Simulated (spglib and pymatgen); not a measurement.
Simulated powder pattern, Cu Kα, λ = 1.54184 Å (kinematic, ideal powder, no thermal factors, no anomalous dispersion; the 14 strongest lines at most, above 1 %, up to 2θ = 90°):

| 2θ (°) | I/Imax (%) |
|---|---|
| 27.81 | 23 |
| 29.83 | 33 |
| 36.57 | 44 |
| 36.65 | 100 |
| 38.61 | 52 |
| 39.12 | 29 |
| 43.75 | 18 |
| 43.93 | 34 |
| 47.82 | 31 |
| 63.43 | 14 |
| 66.94 | 20 |
| 67.98 | 13 |
| 71.80 | 23 |
| 79.67 | 12 |

Which structure gives this pattern?
A. TaSiPt, Pnma (No. 62), a = 6.4383 Å, b = 3.8042 Å, c = 7.3983 Å, α = β = γ = 90.00°
B. TaFeSi, Pnma (No. 62), a = 6.1754 Å, b = 3.7383 Å, c = 6.9832 Å, α = β = γ = 90.00°
C. TaReSi, P-62m (No. 189), a = b = 6.8116 Å, c = 3.2554 Å, α = β = 90.00°, γ = 120.00°
D. NdSiPt3, P4mm (No. 99), a = b = 4.0976 Å, c = 5.4522 Å, α = β = γ = 90.00°

A, TaSiPt, Pnma (No. 62), a = 6.4383 Å, b = 3.8042 Å, c = 7.3983 Å, α = β = γ = 90.00°

Other candidates: NdSiPt3, DFT-relaxed, Materials Project mp-1206778; TaReSi, DFT-relaxed, Materials Project mp-1079158; TaFeSi, DFT-relaxed, Materials Project mp-1101943.

Coordinates from mp-1208554 of the Materials Project (computed, not measured). By spglib and pymatgen, symprec 0.01 Å.
